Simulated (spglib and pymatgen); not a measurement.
Simulated powder pattern, Cu Kα1, λ = 1.54056 Å (kinematic, ideal powder, no thermal factors, no anomalous dispersion; the 14 strongest lines at most, above 1 %, up to 2θ = 90°):

```json
[
 {"2θ (°)": "23.50", "I/Imax (%)": "19"},
 {"2θ (°)": "24.73", "I/Imax (%)": "41"},
 {"2θ (°)": "26.60", "I/Imax (%)": "59"},
 {"2θ (°)": "26.70", "I/Imax (%)": "100"},
 {"2θ (°)": "26.89", "I/Imax (%)": "100"},
 {"2θ (°)": "34.37", "I/Imax (%)": "66"},
 {"2θ (°)": "34.45", "I/Imax (%)": "28"},
 {"2θ (°)": "34.61", "I/Imax (%)": "28"},
 {"2θ (°)": "41.23", "I/Imax (%)": "30"},
 {"2θ (°)": "41.63", "I/Imax (%)": "30"},
 {"2θ (°)": "41.84", "I/Imax (%)": "27"},
 {"2θ (°)": "44.76", "I/Imax (%)": "24"},
 {"2θ (°)": "44.89", "I/Imax (%)": "23"},
 {"2θ (°)": "49.80", "I/Imax (%)": "17"}
]
```

Task: Pick the candidate that matches the pattern.
A. Na2PSe3, Cmce (No. 64), a = 11.8159 Å, b = 13.2793 Å, c = 8.0217 Å, α = β = γ = 90.00°
B. Na3AlSe3, P2₁/c (No. 14), a = 7.4623 Å, b = 7.1954 Å, c = 15.0635 Å, α = γ = 90.00°, β = 119.38°
C. Na2GeSe3, P2₁/c (No. 14), a = 7.1128 Å, b = 16.1127 Å, c = 6.0832 Å, α = γ = 90.00°, β = 114.01°
D. Na4Ge2Se5, P-1 (No. 2), a = 7.0681 Å, b = 8.0822 Å, c = 10.6742 Å, α = 73.42°, β = 70.84°, γ = 81.69°

Result: B, Na3AlSe3, P2₁/c (No. 14), a = 7.4623 Å, b = 7.1954 Å, c = 15.0635 Å, α = γ = 90.00°, β = 119.38°

Other candidates: Na2GeSe3, DFT-relaxed, Materials Project mp-28278; Na4Ge2Se5, DFT-relaxed, Materials Project mp-28355; Na2PSe3, DFT-relaxed, Materials Project mp-567228.

Structure: Materials Project mp-9682, relaxed with DFT. Worked out with spglib and pymatgen to 0.01 Å.
